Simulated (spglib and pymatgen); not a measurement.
Space group P-1 (No. 2); a = 4.595 Å, b = 7.666 Å, c = 8.084 Å, α = 66.06°, β = 86.15°, γ = 80.40°

```tsv
atom	site	symmetry	x	y	z
Pd	1a	-1	0.0000	0.0000	0.0000
Se	2i	1	0.0537	0.5177	0.7577
Se	2i	1	0.1530	0.7316	0.2822
Se	2i	1	0.1675	0.2186	0.4891
Br	2i	1	0.6144	0.1642	0.1362
```

Task: Decompose the zone-centre vibrations into irreducible representations and say which are IR or Raman active.

Result: Point group -1, 9 atoms in the primitive cell, 27 modes. Γ = 12Ag + 15Au. Acoustic: 3Au. IR active: 12Au. Raman active: 12Ag. Silent: none. (Labels as in phonopy's character tables, standard setting.)

Coordinates from mp-568146 of the Materials Project (computed, not measured). Analysis: spglib and pymatgen, 0.01 Å.
